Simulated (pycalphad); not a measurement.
Effect of Zn content in Cu-Zn

All values are pycalphad results on the COST 507 light-alloy database (1999) (1 atm), not direct measurements. No gas phase is included, though pure Zn would boil below 1354 K. These are 1990s assessments: newer ones move some temperatures and phases. Amounts are mole fractions of atoms. Diffusion is slow at the low end, where real alloys seldom reach equilibrium.

```csv
alloy,liquidus (K),first solid,solidus (K),phases at 625 K
Cu-1.09Zn (wt.%),1354,FCC_A1,1353,FCC_A1 1.00
Cu-1.635Zn (wt.%),1352,FCC_A1,1350,FCC_A1 1.00
Cu-2.18Zn (wt.%),1350,FCC_A1,1348,FCC_A1 1.00
Cu-6.532Zn (wt.%),1334,FCC_A1,1326,FCC_A1 1.00
Cu-8.703Zn (wt.%),1326,FCC_A1,1315,FCC_A1 1.00
```

FCC_A1 is fcc.
